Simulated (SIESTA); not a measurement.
Band structure of Mg6ZnCu (P1, 8 atoms in the cell).

```
CELL_PARAMETERS angstrom
      4.83797     0.00000     0.00000
      0.00000     3.12852     5.17206
      0.00000    -3.12852     5.17206
ATOMIC_POSITIONS crystal
  Mg 0.49215 0.83745 0.31998
  Mg 0.50830 0.34585 0.81726
  Mg 0.00807 0.63960 0.19294
  Mg 0.00292 0.16323 0.65408
  Mg 0.01422 0.66875 0.66639
  Mg 0.00578 0.17090 0.16128
  Zn 0.48968 0.83504 0.84141
  Cu 0.47888 0.33920 0.34668
```

Method of the run: SIESTA with GGA PBEsol, numerical atomic orbitals DZP, PseudoDojo PBEsol standard norm-conserving potentials (rewritten from UPF to PSML).

Settings: XC.functional = GGA; XC.authors = PBEsol; potentials = PseudoDojo PBEsol standard; PAO.BasisSize = DZP; PAO.EnergyShift = 0.01 Ry; MeshCutoff = 350 Ry; kgrid.MonkhorstPack = 3 3 3; OccupationFunction = MP; OccupationMPOrder = 0; ElectronicTemperature = 50 meV; MaxSCFIterations = 150; SCF.Mixer.Method = Pulay; SCF.Mixer.Weight = 0.2; SCF.Mixer.History = 8.

The starting cell comes from a database of computed structures (which also holds hypothetical and non-ambient phases and stackings), without a prior relaxation at this level. Its atoms were displaced at random from the sites of space group no. 38. Spin polarisation is off. Values carry the incompleteness of an atom-centred basis.

Levels in eV from the Fermi level, bands 47 to 52:
```tsv
point	47	48	49	50	51	52
Γ	-1.90	-1.81	-1.74	-1.55	-0.31	3.16
X	-0.30	-0.04	0.19	0.27	0.53	0.89
S	-0.24	-0.10	0.27	0.59	1.45	1.48
R	-2.04	-1.88	-1.60	-1.49	2.86	2.93
A	-2.53	-2.51	0.15	0.65	1.15	1.33
Z	-1.30	-1.07	-1.01	-0.94	-0.73	-0.01
Y	-0.28	0.13	0.50	0.80	1.34	1.48
X1	-0.30	-0.04	0.19	0.27	0.53	0.89
A1	-2.53	-2.51	0.15	0.65	1.15	1.33
T	-2.26	-2.10	-1.87	-1.60	2.65	2.92
```

Bands cross the Fermi level along this path, so the cell is metallic at this level.

Higher empty bands are left out: an atom-centred basis made for the valence describes them poorly.
